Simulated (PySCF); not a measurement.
Gas-phase reaction: 3 C2H2 (acetylene) + 3 C3H8 ⇌ 5 C3H6 (cyclic)

Energies from PySCF (xtb for GFN2), thermal terms from the rigid-rotor harmonic-oscillator model, ideal gas at 1 bar. The comparison is the NASA 1993 polynomial table, which mixes measured and estimated data. † marks an energy on the PBE0/def2-TZVP geometry and frequencies; other levels use their own. MP2 and CCSD(T) freeze the core. All species are closed-shell singlets. MP2 isn't extrapolated to the basis-set limit. CCSD(T) isn't extrapolated to the basis-set limit.

```csv
level,"ΔH°(298 K), kJ"
table,-104.1
CCSD(T)/def2-TZVPP†,-101.3
GFN2-xTB,-289.2
HF/def2-TZVP†,-58.2
MP2/def2-SVP†,(withheld)
MP2/def2-TZVPP†,-128.7
PBE/def2-SVP,(withheld)
PBE0/def2-SVP†,(withheld)
PBE0/def2-TZVP,-230.7
r2SCAN/def2-TZVP†,-183.2
LDA/def2-TZVP†,(withheld)
```

Complete the blanks.


- MP2/def2-SVP†, ΔH°(298 K), kJ: -150.4
- PBE/def2-SVP, ΔH°(298 K), kJ: -244.6
- PBE0/def2-SVP†, ΔH°(298 K), kJ: -277.4
- LDA/def2-TZVP†, ΔH°(298 K), kJ: -308.9
